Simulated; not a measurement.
# NaTaS3 (built on the sites of a database entry of NaNbO3): phonons and vibrational spectra, part 2 of 2

Wanted: phonon frequencies of NaTaS3 (built on the sites of a database entry of NaNbO3) and what follows from them.

DFT PBEsol, scalar-relativistic, plane waves, PAW.

So far. Step 4 (Relaxing to small forces for the phonons): The forces vanish by symmetry and the pressure is 0.008 GPa, within the tolerances set. The cell now holds 21.91 Å³/atom. The relaxed cell has a = 4.785 Å (conventional setting).

The structure was built from a prototype and need not be the compound's stable phase.

**5. Modes at Γ**

The zone centre comes first: it holds the modes that light can see, as far as symmetry allows. No field response is asked, since the mesh shows no gap.

input.yaml reads:

```yaml
crystal:
  lattice:
    - [4.7850491374, 0.0, 0.0]
    - [0.0, 4.7850491374, 0.0]
    - [0.0, 0.0, 4.7850491374]
  atoms:
    - { symbol: Na, position: [0.0, 0.0, 0.0] }
    - { symbol: Ta, position: [0.5, 0.5, 0.5] }
    - { symbol: S, position: [0.5, 0.5, 0.0] }
    - { symbol: S, position: [0.0, 0.5, 0.5] }
    - { symbol: S, position: [0.5, 0.0, 0.5] }
kpoints:
  mp_grid: { grid: [8, 8, 8] }
hamiltonian:
  xc: pbesol
scf:
  occupations: { method: methfessel_paxton, width: 0.15 }
output:
  eigenvalues: true
phonons:
  method: dfpt
```

Run with:

```bash
$ dft run input.yaml --threads 4 --pin off --max-ram 7168MiB --backend cpu --events-out ev --progress --plain --runs-dir out
```

Numbers of over 12 decimals in the logs are rounded to 6 here.

The program printed:

```text
zone centre: on kpoints.mp_grid the ground state, and the responses unless they are solved on pairs of k-points, stand on 125 of the mesh's 512 k-points, reduced under 8 symmetry operations, with k and −k counted as one. Each operation leaves every solved displacement unchanged or reverses it
[...]
Crystal: 5 atoms, lattice volume = 109.562 Å³
Basis set: ecut = 420 eV, 2103 PW (Γ), exchange–correlation on 64×64×64 points (8 copies of the dense FFT grid, shifted against one another)
Bands: 25, of which v1, the nominal top of the filled ones, is band 20 counted from 1 (19 counted from 0)
Symmetry: 48 space group operations
k-points: 125 of 512 (irreducible under 8 space group operations)
[...]
SCF iter   1: F=—  HF=-13941.431278 eV  |F-HF|=—  |Δ(HF+E_count)|=         —  Δρ=6.13e-3  dr2=7.25e-2  ethr=1.77e-3  ⟨swp⟩=5.3  Hψ=14698  notcnv=0
[...]
SCF iter  10: F=-13941.417548 eV  HF=-13941.417548 eV  |F-HF|=1.82e-12  |Δ(HF+E_count)|=  1.64e-11  S|Δr|=    0.00e0  Δρ=2.83e-8  dr2=1.20e-12  ethr=1.00e-12  ⟨swp⟩=8.0  Hψ=15679  notcnv=0
SCF 1 converged in 10 iterations: F = -13941.417548 eV  dr2 = 1.20e-12
[...]
DFPT response loops at Γ: preconditioner auto → Kerker (q_TF=auto, 2.307 Å⁻¹) (partly filled bands, converged f_vac=0.019); β = 1.00, the filter's whole step (`scf.mixing.beta` (0.50) is not read by the response loops under this deck's `scf.mixing.preconditioner`; to damp them name `kerker` or `kerker_dos`, under which they read `scf.mixing.beta`, and type it under 1.00, their step now; both keys bind the ground state too); Broyden in place of MSR1
SCF converged after 10 iterations
[...]
Free energy (F): -13941.417548 eV
[...]
Internal energy: -13941.422864 eV  (E = F + TS)
E sigma→0 (E₀):  -13941.418877 eV
Entropy (-TS):   0.005316 eV (1.063 meV/atom)
Fermi energy:    6.596185 eV
[...]
--- Band table (eV; the first three rows and the last of 125) ---
  k-point 0: bands = [... 16 lower, 5.2799, 5.8820, 5.8820, 5.8820, 5.8966, 5.8966, 5.8966, 8.5593, ... 1 higher]
  k-point 1: bands = [... 16 lower, 5.1989, 5.3101, 5.6968, 5.6968, 5.8908, 6.7231, 6.7231, 8.5685, ... 1 higher]
  k-point 2: bands = [... 16 lower, 4.4759, 5.0166, 5.6943, 5.6943, 5.9123, 7.7188, 7.7188, 8.5874, ... 1 higher]
  k-point 124: bands = [... 16 lower, 1.7641, 6.6921, 6.6921, 6.6921, 9.1940, 9.4183, 9.4183, 9.4183, ... 1 higher]
--- Phonons (Γ-DFPT): 4 representative perturbations + reference, on 125 of 512 k-points (Σ response iterations 12) ---
  k mesh reduced under 8 symmetry operations, with k and −k counted as one. Each operation leaves every solved displacement unchanged or reverses it
  ASR residual: 1.243e-4 → 0.000e0 eV/Å²; symmetrization residual: 1.014e-5 eV/Å²
  ASR residual per site (eV/Å²): 3.45e-5 8.50e-6 1.24e-4 1.24e-4 1.24e-4
  Γ frequencies (cm⁻¹): -30.09 -30.09 -30.09 0.00 0.00 0.00 41.16 41.16 41.16 87.47 87.47 87.47 353.53 353.53 353.53
  non-analytic LO–TO correction: not included (Born effective charges unavailable; polar crystals: no LO–TO splitting at Γ)
```

The job ended after 37 s (4 threads of Arm Neoverse V1, shared host; peak memory 1.4 GiB).

In the SCF lines HF is the Harris–Foulkes energy and dr2 the Hartree energy of the density residual, in eV; the loop may stop once dr2 is under the threshold and the program's other checks hold. Hψ counts applications of the Hamiltonian.

This step gave:

```yaml
sum_rule_residual_before_enforcement: 1.24e-4 eV/Å²
point_group: m-3m
highest_optical_mode_at_the_zone_centre_no_lo_to_term: 353.5 cm⁻¹
lowest_optical_zone_centre_mode: -30.09 cm⁻¹
```

Patterns of degenerate modes are one choice out of their space. The modes at Γ (shares of kinetic energy by element, %) (negative means imaginary):

```
mode  frequency (cm⁻¹)  symmetry  Na %  Ta %  S %
   1             -30.1       T1u    92     6    2
   2             -30.1       T1u    92     6    2
   3             -30.1       T1u    92     6    2
   4               0.0  acoustic     8    60   32
   5               0.0  acoustic     8    60   32
   6               0.0  acoustic     8    60   32
   7              41.2       T1u     0    31   68
   8              41.2       T1u     0    31   68
   9              41.2       T1u     0    31   68
  10              87.5       T2u     0     0  100
  11              87.5       T2u     0     0  100
  12              87.5       T2u     0     0  100
  13             353.5       T1u     0     2   98
  14             353.5       T1u     0     2   98
  15             353.5       T1u     0     2   98
```

Displacements in mode 1 (-30.1 cm⁻¹), the largest set to 1:
```
Na1  0.05  1.00  0.40
Ta2  0.00 -0.09 -0.04
S3   0.00 -0.06 -0.03
S4   0.00 -0.06 -0.02
S5   0.00 -0.07 -0.02
```

Displacements in mode 7 (41.2 cm⁻¹), the largest set to 1:
```
Na1  0.00  0.10 -0.01
Ta2 -0.01  0.42 -0.03
S3   0.01 -1.00  0.03
S4   0.01 -1.00  0.07
S5   0.01 -0.46  0.07
```

Before it was imposed, the acoustic sum rule was missed by 1.2e-4 eV/Å². Small misses are needed for a sound result but don't prove that mesh and cutoff are converged. The lowest optical mode is imaginary, 30.1i cm⁻¹, so the energy falls along it.

**6. Response at finite wavevector**

Stability and thermal properties need the whole zone. Linear response on a 2×2×2 q mesh gives force constants as far as a supercell of that size would.

Changes to input.yaml since step 5:

```diff
@@ -21 +21,8 @@
   method: dfpt
+  qmesh: [2, 2, 2]
+  temperatures: { t_max: 1000, t_step: 50 }
+  qpath:
+    path:
+      - [[0.0, 0.0, 0.0], [0.0, 0.5, 0.0], [0.5, 0.5, 0.0], [0.0, 0.0, 0.0], [0.5, 0.5, 0.5], [0.0, 0.5, 0.0]]
+      - [[0.5, 0.5, 0.5], [0.5, 0.5, 0.0]]
+    npoints: 10
```

The program printed:

```text
[...]
Crystal: 5 atoms, lattice volume = 109.562 Å³
Basis set: ecut = 420 eV, 2103 PW (Γ), exchange–correlation on 64×64×64 points (8 copies of the dense FFT grid, shifted against one another)
Bands: 25, of which v1, the nominal top of the filled ones, is band 20 counted from 1 (19 counted from 0)
Symmetry: 48 space group operations
k-points: 35 of 512
[...]
SCF iter   1: F=—  HF=-13941.431284 eV  |F-HF|=—  |Δ(HF+E_count)|=         —  Δρ=6.13e-3  dr2=7.25e-2  ethr=1.77e-3  ⟨swp⟩=5.3  Hψ=4119  notcnv=0
[...]
SCF iter  10: F=-13941.417548 eV  HF=-13941.417548 eV  |F-HF|=7.28e-12  |Δ(HF+E_count)|=  1.27e-11  S|Δr|=    0.00e0  Δρ=2.80e-8  dr2=1.19e-12  ethr=1.00e-12  ⟨swp⟩=8.0  Hψ=4357  notcnv=0
SCF 1 converged in 10 iterations: F = -13941.417548 eV  dr2 = 1.19e-12
[...]
SCF iter   1: F=—  HF=-13941.417547 eV  |F-HF|=—  |Δ(HF+E_count)|=         —  Δρ=2.74e-7  dr2=5.32e-11  ethr=2.08e-8  ⟨swp⟩=3.4  Hψ=6835  notcnv=0
eigensolver tolerance schedule: the retry pair's looser diagonalisation over-reported the residual by 156286.02 of it (diagonalisation noise at an unbounded share of the residual, at the tolerance the schedule requests for it); recorded, not acted on — ethr = c·dr2/N_el stays at c = 1.0e-1
[...]
SCF iter   2: F=—  HF=-13941.417548 eV  |F-HF|=—  |Δ(HF+E_count)|=   9.17e-7  S|Δr|=    0.00e0  Δρ=3.47e-7  dr2=1.28e-10  ethr=1.00e-12  ⟨swp⟩=3.2  Hψ=1917  notcnv=0
[...]
SCF iter   4: F=-13941.417548 eV  HF=-13941.417548 eV  |F-HF|=0.00e0  |Δ(HF+E_count)|=  5.46e-12  S|Δr|=    0.00e0  Δρ=1.17e-7  dr2=9.67e-12  ethr=1.00e-12  ⟨swp⟩=2.9  Hψ=1668  notcnv=0
SCF 2 converged in 4 iterations: F = -13941.417548 eV  dr2 = 9.67e-12
phonons: the bands overlap, so this run is a metal and interpolates without the dipole-dipole term. If the crystal is really an insulator or semiconductor, its LO-TO splitting is missing
NSCF: frozen V_eff on 35 k-points
[...]
DFPT response loops at q = (0, 0, 0) (fractional): preconditioner auto → Kerker (q_TF=auto, 2.307 Å⁻¹) (partly filled bands, converged f_vac=0.019); β = 1.00, the filter's whole step (`scf.mixing.beta` (0.50) is not read by the response loops under this deck's `scf.mixing.preconditioner`; to damp them name `kerker` or `kerker_dos`, under which they read `scf.mixing.beta`, and type it under 1.00, their step now; both keys bind the ground state too); Broyden in place of MSR1
[...]
SCF converged after 10 iterations
[...]
Free energy (F): -13941.417548 eV
[...]
Internal energy: -13941.422864 eV  (E = F + TS)
E sigma→0 (E₀):  -13941.418877 eV
Entropy (-TS):   0.005316 eV (1.063 meV/atom)
Fermi energy:    6.596185 eV
[...]
--- Band table (eV; the first three rows and the last of 35) ---
  k-point 0: bands = [... 16 lower, 5.2799, 5.8820, 5.8820, 5.8820, 5.8966, 5.8966, 5.8966, 8.5593, ... 1 higher]
  k-point 1: bands = [... 16 lower, 5.1989, 5.3101, 5.6968, 5.6968, 5.8908, 6.7231, 6.7231, 8.5685, ... 1 higher]
  k-point 2: bands = [... 16 lower, 4.4759, 5.0166, 5.6943, 5.6943, 5.9123, 7.7188, 7.7188, 8.5874, ... 1 higher]
  k-point 34: bands = [... 16 lower, 1.7641, 6.6921, 6.6921, 6.6921, 9.1940, 9.4183, 9.4183, 9.4183, ... 1 higher]
--- Phonons (Γ-DFPT): 4 representative perturbations + reference (Σ response iterations 12) ---
  ASR residual: 1.226e-4 → 0.000e0 eV/Å²; symmetrization residual: 8.818e-6 eV/Å²
  ASR residual per site (eV/Å²): 3.27e-5 6.82e-6 1.23e-4 1.23e-4 1.23e-4
[...]
--- Phonons (arbitrary-q DFPT): 4 irreducible q on the 2×2×2 mesh ---
  q = [0.0000, 0.0000, 0.0000] (star 1, of the zone-centre solve; hermiticity 1.46e-6, symmetrization 2.46e-13): -30.09 -30.09 -30.09 0.00 0.00 0.00 41.16 41.16 41.16 87.47 87.47 87.47 353.53 353.53 353.53
  q = [0.0000, 0.0000, -0.5000] (star 3, 9 solved perturbations in 975 linear systems a pass and spin channel, the states on 125 of 512 k-point pairs; hermiticity 7.19e-7, symmetrization 1.56e-8): -23.74 -23.74 -19.62 -19.62 49.87 73.79 73.79 117.02 127.59 143.06 143.06 196.91 349.99 349.99 451.02
[...]
sum rule: each row above includes the acoustic sum rule's correction from the zone centre's row sums; it moved no ω² by more than (1.02 cm⁻¹)²
  mesh force constants: q→R imaginary residual 2.55e-18; ASR residual 1.226e-4 → 0.000e0 eV/Å²; symmetrization residual 1.243e-14 eV/Å²
  interpolated dispersion: 62 rows × 15 modes
  density of states and harmonic sums: on the 14×14×14 q-mesh, interpolated from the force constants of a 2×2×2 supercell (no non-analytic term)
  largest difference from the sums on the solved wave vectors: F 4.50e-2 eV, S 8.53e-5 and C_V 4.28e-5 eV/K
  zero-point energy: 0.123234 eV/cell   skipped modes (ω ≤ 0): 430, of them read as no rigid motion or as one in doubt: 427 (3.530e0 modes/cell left out, lowest -184.55 cm⁻¹)   left out of the sums: 2.35e-1 of the cell's modes: C_V's classical limit lies that fraction below 3 k_B per atom; for a crystal, a wire or a layer, F and S can be off by more, and a phonons.interpolated_qmesh denser along its periods is the remedy for the sampling
```

The job ended after 2.8 min (4 threads; peak memory 1.1 GiB; 11 min of CPU time).

This step gave:

```yaml
sum_rule_residual_before_enforcement: 1.23e-4 eV/Å²
lowest_frequency_on_the_path: -184.6 cm⁻¹
highest_frequency_on_the_path_or_at_a_solved_wavevector: 508.5 cm⁻¹
lowest_mode_on_the_q_mesh_acoustic_modes_at_gamma_apart: -184.6 cm⁻¹
```

Frequencies (cm⁻¹) solved at each irreducible wavevector; negative means imaginary. Frequencies by wavevector, by row:

```csv
q in reciprocal lattice units,star,mode 1,mode 2,mode 3,mode 4,mode 13,mode 14,mode 15
0 0 0,1,-30.1,-30.1,-30.1,0,353.5,353.5,353.5
0 0 -0.5,3,-23.7,-23.7,-19.6,-19.6,350,350,451
0 -0.5 -0.5,3,-110.7,-31.4,-12.5,7.7,209.5,346.7,483.7
-0.5 -0.5 -0.5,1,-184.6,-184.6,-111.1,-111.1,206.2,206.2,508.4
```

Interpolated from a 2×2×2 q mesh. The phonon branches at the labelled points (cm⁻¹):

| point | branch 1 | branch 2 | branch 3 | branch 4 | branch 12 | branch 13 | branch 14 | branch 15 |
| --- | --- | --- | --- | --- | --- | --- | --- | --- |
| Γ | -30 | -30 | -30 | 0 | 88 | 354 | 354 | 354 |
| halfway | -28 | -28 | -4 | -4 | 144 | 352 | 352 | 402 |
| X | -24 | -24 | -20 | -20 | 197 | 350 | 350 | 451 |
| halfway | -50 | -26 | -19 | -16 | 204 | 273 | 349 | 471 |
| M | -111 | -31 | -12 | 8 | 186 | 210 | 347 | 484 |
| halfway | -30 | -25 | -16 | 9 | 177 | 311 | 350 | 440 |
| Γ | -30 | -30 | -30 | 0 | 88 | 354 | 354 | 354 |
| halfway | -42 | -42 | -22 | 21 | 182 | 285 | 285 | 474 |
| R | -185 | -185 | -111 | -111 | 206 | 206 | 206 | 508 |
| halfway | -58 | -45 | -31 | -18 | 206 | 224 | 254 | 495 |
| X | -24 | -24 | -20 | -20 | 197 | 350 | 350 | 451 |
| jump to R | -185 | -185 | -111 | -111 | 206 | 206 | 206 | 508 |
| halfway | -111 | -56 | -46 | -46 | 198 | 198 | 208 | 505 |
| M | -111 | -31 | -12 | 8 | 186 | 210 | 347 | 484 |

Tetrahedra on a 14×14×14 mesh, mean over bins of 10 cm-1. Interpolated from a 2×2×2 q mesh. The phonon density of states by wavenumber; read off at these points:

```
wavenumber (cm⁻¹)  phonon density of states (1/cm⁻¹/cell)
             -185                                  1.0e-5
             -165                                  3.9e-4
             -145                                  6.4e-4
             -125                                 0.00107
             -115                                  0.0017
              -95                                  0.0133
              -75                                  0.0129
              -55                                  0.0107
              -35                                  0.0165
              -25                                   0.111
              -15                                   0.103
                5                                  0.0256
               25                                  0.0364
               35                                  0.0368
               55                                  0.0220
               75                                  0.0483
               85                                  0.0547
               95                                  0.0475
              115                                  0.0457
              135                                  0.0428
              155                                  0.0490
              165                                  0.0563
              185                                  0.0384
              205                                  0.0521
              225                                 0.00638
              245                                 0.00607
              265                                 0.00684
              285                                 0.00813
              295                                 0.00919
              315                                  0.0125
              335                                  0.0203
              345                                  0.0399
              355                                 0.00938
              375                                 0.00102
              395                                 0.00177
              415                                 0.00282
              435                                 0.00475
              445                                 0.00677
              465                                  0.0120
              485                                  0.0149
              505                                  0.0117
```

The partial phonon density of states has structure finer than the step of the table below, so its rows give means over 25 cm⁻¹, whole bins alone (the curve runs from -179 to 534 cm⁻¹). Peaks (cm⁻¹: height): Na -17.8: 0.0997, 13.6: 0.0321; S -62.7: 0.0224, 49.4: 0.0239, 98.8: 0.0396, 125.7: 0.0352, 143.6: 0.0347, 201.9: 0.0485, 345.4: 0.0296; Ta -17.8: 0.0158, 36.0: 0.0175, 94.3: 0.0238, 125.7: 0.0228, 166.0: 0.0273.

Phonopy on the run's constants, 11x11x11 mesh, Gaussian sigma 5.1 cm-1. Interpolated from a 2×2×2 q mesh. The partial phonon density of states by wavenumber; means over each step; values in 1/cm⁻¹/cell:

```
wavenumber (cm⁻¹)       Na        S       Ta
             -150        0   5.5e-4   3.0e-6
             -125        0  0.00137   1.4e-5
             -100   1.5e-5   0.0121   1.1e-4
              -75   1.2e-4   0.0122   3.2e-4
              -50   9.0e-4   0.0100   6.3e-4
              -25   0.0603  0.00322   0.0110
                0   0.0345  0.00189  0.00565
               25   0.0147  0.00862  0.00792
               50  0.00556   0.0190  0.00926
               75  0.00146   0.0261  0.00886
              100   9.9e-4   0.0333   0.0163
              125   5.4e-4   0.0299   0.0156
              150   4.6e-4   0.0297   0.0184
              175   3.1e-4   0.0277   0.0181
              200   7.7e-5   0.0381  0.00551
              225   5.2e-6  0.00673   4.0e-4
              250   6.4e-6  0.00538   2.2e-4
              275   1.8e-6  0.00769   2.9e-4
              300   5.1e-6  0.00950   2.7e-4
              325   3.0e-7   0.0156   4.1e-4
              350        0   0.0210   5.2e-4
              375        0  0.00126   1.9e-5
              400        0  0.00195   1.6e-5
              425        0  0.00378   2.0e-5
              450        0  0.00838   2.6e-5
              475        0   0.0134   2.9e-5
              500        0   0.0106   1.6e-5
```

Symmetry leaves 4 wavevectors to solve. The lowest mode among them, the acoustic zeros apart, lies at q = (-0.5, -0.5, -0.5) and is imaginary, 184.6i cm⁻¹, so the energy falls along it.

**7. Another isotope**

An isotope changes the mass and not the force constants, so no new electronic calculation is needed; the shifts show which modes move this element.

The same force constants with the mass of S changed from 32.060 to 33.968 u (phonopy, no LO-TO term). Both lists are sorted by frequency; levels can cross, so a row need not hold one and the same mode. Modes under 3 cm⁻¹ are left out. Isotope shifts, by row, the first 40 of 57 rows:

```csv
q,rank,natural mass (cm⁻¹),changed mass (cm⁻¹)
0 0 0,1,-30.09,-30.08
0 0 0,2,-30.09,-30.08
0 0 0,3,-30.09,-30.08
0 0 0,7,41.16,40.36
0 0 0,8,41.16,40.36
0 0 0,9,41.16,40.36
0 0 0,10,87.47,84.98
0 0 0,11,87.47,84.98
0 0 0,12,87.47,84.98
0 0 0,13,353.5,343.7
0 0 0,14,353.5,343.7
0 0 0,15,353.5,343.7
0 0 -0.5,1,-23.74,-23.74
0 0 -0.5,2,-23.74,-23.74
0 0 -0.5,3,-19.62,-19.59
0 0 -0.5,4,-19.62,-19.59
0 0 -0.5,5,49.87,49.87
0 0 -0.5,6,73.79,71.75
0 0 -0.5,7,73.79,71.75
0 0 -0.5,8,117,113.7
0 0 -0.5,9,127.6,125.8
0 0 -0.5,10,143.1,139
0 0 -0.5,11,143.1,139
0 0 -0.5,12,196.9,194.1
0 0 -0.5,13,350,340.3
0 0 -0.5,14,350,340.3
0 0 -0.5,15,451,438.2
0 -0.5 -0.5,1,-110.7,-107.5
0 -0.5 -0.5,2,-31.35,-31.32
0 -0.5 -0.5,3,-12.53,-12.53
0 -0.5 -0.5,4,7.71,7.71
0 -0.5 -0.5,5,7.71,7.71
0 -0.5 -0.5,6,126.2,123.7
0 -0.5 -0.5,7,126.2,123.7
0 -0.5 -0.5,8,140.8,136.8
0 -0.5 -0.5,9,140.8,136.8
0 -0.5 -0.5,10,166.6,161.8
0 -0.5 -0.5,11,186.1,184.6
0 -0.5 -0.5,12,186.1,184.6
0 -0.5 -0.5,13,209.5,203.5
```

A mode of this element alone would shift by -2.85 %. The highest zone-centre frequency without the field goes from 353.5 to 343.7 cm⁻¹ (-2.8 %).

**8. Outcome**

* space group after relaxation (within 0.01 Å): Pm-3m
* volume per atom: 21.9 Å³
* electronic character: no gap on this mesh
* highest optical mode at the zone centre (no LO-TO term): 354 cm⁻¹
* lowest optical zone-centre mode: -30.1 cm⁻¹
* lowest mode on the q mesh (acoustic modes at Γ apart): -185 cm⁻¹
* highest frequency on the path or at a solved wavevector: 508 cm⁻¹
* imaginary modes on the 2×2×2 q mesh: yes

Modes are clearly imaginary (beyond 10i cm⁻¹) at 4 of the 4 irreducible wavevectors, most at q = (-0.5, -0.5, -0.5) (184.6i cm⁻¹), so this structure is not a minimum of the energy. The optical modes at Γ span -30 to 354 cm⁻¹ (negative means imaginary). The highest mode in this list at Γ, 353.5 cm⁻¹, is mostly motion of S (98 % of the kinetic energy). With no gap, or one that is small against the smearing, the frequencies hang on the k mesh and the smearing, most of all near Kohn anomalies. Spin-orbit coupling is left out, which can matter for the heavy elements here. The starting cell was built on a prototype and not taken from a measurement, so the phase need not exist. These are harmonic frequencies at zero temperature: anharmonic shifts, linewidths and thermal expansion are left out.

[Logs are printed without paths, hosts, clocks, repeated set-up lines and the standing remarks that a program may print on its own settings, such as how far it seeks lower states.]

[Hosts, paths, dates, database ids (printed as entryN), source tags and the programs' standing remarks are cut or masked in the printed files.]
